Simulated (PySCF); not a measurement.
Ga(H)(Me)(vinyl) (C3H7Ga), SMILES C=[CH][GaH][CH3].

Geometry optimised at r2SCAN-D4/def2-SVP. The structure was generated by enumeration; whether it is a known compound was not checked. The values are those of a single conformer.

Two levels are set side by side: TDDFT-PBE/def2-SVPD (PySCF) and TDDFT-LC-ωPBE/def2-SVPD (PySCF). Vertical, same geometry. The lowest singlet is HOMO→LUMO 97 % with PBE and HOMO→LUMO 91 % with the other functional; states are paired by order. Differences are taken from unrounded values.

```
quantity                               TDDFT-LC-ωPBE
-------------------------------------  -------------
lowest singlet excitation (eV)                  5.21
lowest triplet excitation (TDA) (eV)            3.85
first bright state (f over 0.05) (eV)           6.49
its oscillator strength                         0.29
```

Task: What does TDDFT-PBE give, and how far is it from TDDFT-LC-ωPBE? (The exact figures need the calculation; the answer reports its results.)

Result: 
| quantity | TDDFT-PBE | TDDFT-PBE minus TDDFT-LC-ωPBE |
|---|---|---|
| lowest singlet excitation (eV) | 4.38 | -0.83 |
| lowest triplet excitation (TDA) (eV) | 3.94 | 0.09 |
| first bright state (f over 0.05) (eV) | 5.40 | -1.09 |
| its oscillator strength | 0.14 | -0.15 |

Functionals without exact exchange tend to place singlet excitations lower, as here. Differences between two approximate levels are no errors against the true value.

Rough cost on one machine, each run with all the roots and properties that it gave: TDDFT-LC-ωPBE against TDDFT-PBE about 7 times.
